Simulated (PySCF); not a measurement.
Isomers of C3H4O2. All species are isolated molecules in the gas phase. One relaxed conformer stands for each flexible species; it need not be the lowest. Strings in code marks are SMILES.

These are B3LYP-D3(BJ)/def2-TZVP run with PySCF values and carry that method's errors. B3LYP has the VWN-RPA correlation part, as in Gaussian. Excitations are Tamm–Dancoff values on a coarser integration grid. The basis has no diffuse functions, so Rydberg states are missing or too high.

```csv
species,S1 oscillator strength,HOMO–LUMO gap (eV),T1 excitation (TDA) (eV),brightest of the four lowest singlets (TDA) (eV)
`C1=COCO1`,0.041,6.22,3.78,6.22
`O=C[C@@H]1CO1` (O–C–C–O torsion 155°),…,…,3.57,7.19
"`C(=C/O)/C=O` (O–C–C–C torsion 0°, C–C–O–H torsion 0°)",0.001,5.25,…,5.55
`O=C=CCO`,0.000,…,3.42,6.55
```

Problem. Some entries are withheld; supply them.

Solution. 
- `O=C[C@@H]1CO1` (O–C–C–O torsion 155°), S1 oscillator strength: 0.000
- `O=C[C@@H]1CO1` (O–C–C–O torsion 155°), HOMO–LUMO gap (eV): 5.99
- `C(=C/O)/C=O` (O–C–C–C torsion 0°, C–C–O–H torsion 0°), T1 excitation (TDA) (eV): 3.18
- `O=C=CCO`, HOMO–LUMO gap (eV): 5.46
